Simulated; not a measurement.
Input for the program: R-CCSD(T)/aug-cc-pVDZ on CH3Br (SMILES CBr). The run froze 15 orbitals, filled d shells among them.

Input for the program:
```yaml
crystal:
  periodic: [false, false, false]
  atoms:
    - {symbol: C, position_ang: [-0.91917140, 1.03794610, 3.47662435]}
    - {symbol: Br, position_ang: [-0.75886046, -0.90276770, 3.26577355]}
    - {symbol: H, position_ang: [-0.75404785, 1.48079990, 2.50045832]}
    - {symbol: H, position_ang: [-0.16466306, 1.35249315, 4.18897262]}
    - {symbol: H, position_ang: [-1.91822139, 1.24513920, 3.84356078]}
basis:
  gaussian:
    orbitals: aug-cc-pVDZ
magnetization: {spin_polarized: false}
correlation: {method: ccsd_t, electrons: outside_noble_gas}
scf: {lower_state_search: off}
```

Program output:

```
Functional definition: HF
[...]
these checks for a lower state are left out or cut short: stability, starts, cluster_reference, orbital_swaps, neighbouring_geometries, increment
integrals: 0.09 GiB planned
882 factors; integrals over basis functions are off by at most 1.0e-3 eV
mean field: 0.21 GiB planned
mean field evaluation 1: about -71075.5812 eV, gradient 1.5e1 eV
mean field evaluation 2: about -71075.5878 eV, gradient 1.5e1 eV
mean field evaluation 4: about -71076.2795 eV, gradient 1.9e0 eV
mean field evaluation 8: about -71076.2914 eV, gradient 5.7e-2 eV
mean field -71076.29144116 eV, -2612.0055332219 hartree, gradient 1.9e-6 eV, S^2 0.000000; 0 other end points of the search recorded, 0 dependent functions left out
15 core orbitals not correlated
reference -71076.29144116 eV, -2612.0055332219 hartree; 7, 7 occupied and 64, 64 virtual orbitals, 882 factors
second order -7.60913542 eV of doubles, -0.00000000 eV of singles
coupled cluster: 0.20 GiB planned
cycle   1  -8.15405247 eV  change   -5.4e-1 eV  update   6.0e-2
cycle   2  -8.36449626 eV  change   -2.1e-1 eV  update   1.8e-2
cycle   3  -8.39582647 eV  change   -3.1e-2 eV  update   6.4e-3
cycle   4  -8.39565239 eV  change    1.7e-4 eV  update   1.5e-3
cycle   5  -8.39563608 eV  change    1.6e-5 eV  update   4.5e-4
cycle   6  -8.39568957 eV  change   -5.3e-5 eV  update   1.3e-4
cycle   7  -8.39570943 eV  change   -2.0e-5 eV  update   3.7e-5
cycle   8  -8.39571614 eV  change   -6.7e-6 eV  update   1.2e-5
perturbative correction -0.24702782 eV, -0.0090781049 hartree
Total energy: -71084.93418512 eV, -2612.3231482043 hartree
Checks for a lower state left out: stability, starts, cluster_reference, orbital_swaps, neighbouring_geometries, increment
```

The calculation finished and met its thresholds.

Cost: roughly 4 core-seconds.
